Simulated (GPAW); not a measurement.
Consider CsSO3 (R3m).

```
Cs S O
1.0
     3.14772    1.81734    3.48904
    -3.14772    1.81734    3.48904
     0.00000   -3.63467    3.48904
Cs S O
1 1 3
Direct
  0.99637 0.99637 0.99637
  0.44234 0.44234 0.44234
  0.53633 0.13943 0.53633
  0.13943 0.53633 0.53633
  0.53633 0.53633 0.13943
```

Absorber: atom 2, with 3 O at 1.50 Å (pyramidal, site symmetry 3m). Method: GPAW, LDA, excited-electron core hole (neutral cell), 10-atom cell with 6.3 Å between holes, 4×4×4 k points, dipole transitions, Gaussian full width 0.9 eV up to 4 eV, rising linearly to 3.5 eV at 25 eV.

**Question.** Where do the maxima of the S K edge fall?

Main maxima up to 24 eV above the zero (height): 5.1 eV (4.75), 11.3 eV (0.82) and 20.7 eV (1.02). A K edge sees empty p states on the absorber. The total-energy difference is 2477.42 eV. One term is added: -16.82 eV, since the hole is spin-paired here and a spin-polarised one costs that much less in the free atom (computed apart). The photon energy is then 2460.60 eV. The functional leaves an error in such absolute values: in the free atom LDA prices this hole 9.1 eV below PBE (computed apart), and PBE is itself good to a few eV.

The S K spectrum (energy from the lowest empty level; intensity scaled to a mean of 1 over the first 20 eV; polarised curves are means over the symmetry-equivalent atoms):

| E (eV) | isotropic | ε ⊥ c | ε ∥ c |
| --- | --- | --- | --- |
| -2.0 | 0.00 | 0.00 | 0.00 |
| -1.5 | 0.00 | 0.00 | 0.00 |
| -1.0 | 0.00 | 0.00 | 0.01 |
| -0.5 | 0.04 | 0.01 | 0.10 |
| 0.0 | 0.09 | 0.01 | 0.24 |
| 0.5 | 0.04 | 0.01 | 0.11 |
| 1.0 | 0.00 | 0.00 | 0.01 |
| 1.5 | 0.00 | 0.00 | 0.00 |
| 2.0 | 0.00 | 0.00 | 0.00 |
| 2.5 | 0.05 | 0.00 | 0.15 |
| 3.0 | 0.53 | 0.02 | 1.55 |
| 3.5 | 1.74 | 0.15 | 4.93 |
| 4.0 | 2.24 | 0.92 | 4.88 |
| 4.5 | 3.11 | 3.80 | 1.74 |
| 5.0 | 4.69 | 6.65 | 0.78 |
| 5.5 | 3.88 | 5.50 | 0.65 |
| 6.0 | 2.24 | 3.15 | 0.42 |
| 6.5 | 1.71 | 2.44 | 0.25 |
| 7.0 | 1.47 | 2.10 | 0.23 |
| 7.5 | 1.10 | 1.55 | 0.22 |
| 8.0 | 0.67 | 0.93 | 0.17 |
| 8.5 | 0.36 | 0.46 | 0.15 |
| 9.0 | 0.29 | 0.33 | 0.21 |
| 9.5 | 0.40 | 0.44 | 0.31 |
| 10.0 | 0.58 | 0.67 | 0.40 |
| 10.5 | 0.74 | 0.88 | 0.44 |
| 11.0 | 0.81 | 0.97 | 0.47 |
| 11.5 | 0.81 | 0.95 | 0.54 |
| 12.0 | 0.77 | 0.85 | 0.62 |
| 12.5 | 0.69 | 0.72 | 0.64 |
| 13.0 | 0.61 | 0.61 | 0.60 |
| 13.5 | 0.55 | 0.56 | 0.54 |
| 14.0 | 0.54 | 0.57 | 0.48 |
| 14.5 | 0.56 | 0.62 | 0.45 |
| 15.0 | 0.60 | 0.68 | 0.45 |
| 15.5 | 0.64 | 0.74 | 0.45 |
| 16.0 | 0.68 | 0.80 | 0.45 |
| 16.5 | 0.73 | 0.87 | 0.45 |
| 17.0 | 0.79 | 0.96 | 0.45 |
| 17.5 | 0.85 | 1.05 | 0.46 |
| 18.0 | 0.91 | 1.13 | 0.48 |
| 18.5 | 0.96 | 1.19 | 0.49 |
| 19.0 | 0.99 | 1.22 | 0.52 |
| 19.5 | 1.01 | 1.23 | 0.56 |
| 20.0 | 1.01 | 1.22 | 0.61 |
| 20.5 | 1.02 | 1.20 | 0.65 |
| 21.0 | 1.02 | 1.18 | 0.69 |
| 21.5 | 1.01 | 1.16 | 0.72 |
| 22.0 | 0.99 | 1.13 | 0.72 |
| 22.5 | 0.96 | 1.08 | 0.72 |
| 23.0 | 0.90 | 1.01 | 0.70 |
| 23.5 | 0.84 | 0.92 | 0.68 |
| 24.0 | 0.78 | 0.84 | 0.67 |
| 24.5 | 0.73 | 0.76 | 0.67 |
| 25.0 | 0.68 | 0.69 | 0.67 |
| 25.5 | 0.64 | 0.62 | 0.67 |
| 26.0 | 0.60 | 0.57 | 0.67 |
| 26.5 | 0.57 | 0.52 | 0.66 |
| 27.0 | 0.54 | 0.48 | 0.66 |
| 27.5 | 0.51 | 0.44 | 0.65 |
| 28.0 | 0.49 | 0.41 | 0.65 |
| 28.5 | 0.48 | 0.39 | 0.64 |
| 29.0 | 0.47 | 0.38 | 0.63 |
| 29.5 | 0.45 | 0.38 | 0.61 |
| 30.0 | 0.44 | 0.37 | 0.59 |
| 30.5 | 0.43 | 0.36 | 0.56 |
| 31.0 | 0.41 | 0.35 | 0.53 |
| 31.5 | 0.40 | 0.34 | 0.51 |
| 32.0 | 0.38 | 0.32 | 0.49 |

The primitive cell holds an odd number of electrons, so a spin-paired run has to come out metallic; that is right for a metal, but some such compounds are magnetic or distorted insulators. The holes are only 6.3 Å apart, so the shape is probably not converged with cell size; no larger cell was run here. The mesh is coarse (0.30 Å⁻¹ between points), so small maxima may be mesh ripples. The structure is a computed Materials Project entry and may be a hypothetical form.

Wall times in the study that this comes from, which may hold more runs than are used here (GPAW, LDA, CsSO3, cutoff 500 eV), all on 4 MPI ranks of Intel Xeon Platinum 8488C (Sapphire Rapids), shared host:

| run | atoms | k-mesh | spectrum's k-mesh | empty bands | core hole | wall time |
| --- | --- | --- | --- | --- | --- | --- |
| SCF | 5 | 5×5×5 | – | – | – | 13 s |
| core-level spectrum | 10 | 3×3×3 | 4×4×4 | 145 | XCH | 1.9 min |

[Banner, clock and machine lines of the logs are left out without a mark of their own.]

[Logs are printed without paths, hosts, clocks, repeated set-up lines and the standing remarks that a program may print on its own settings, such as how far it seeks lower states.]

[Hosts, paths, dates, database ids (printed as entryN), source tags and the programs' standing remarks are cut or masked in the printed files.]

[Lists of maxima count a maximum above −3 eV only where it reaches 4 % of the highest in the window and stands out from its surroundings by 2 % of it (1.5 % where it reaches 55 %); shoulders and weaker maxima are passed over, and of the rest the first, up to two pre-edge ones and the few strongest are named.]
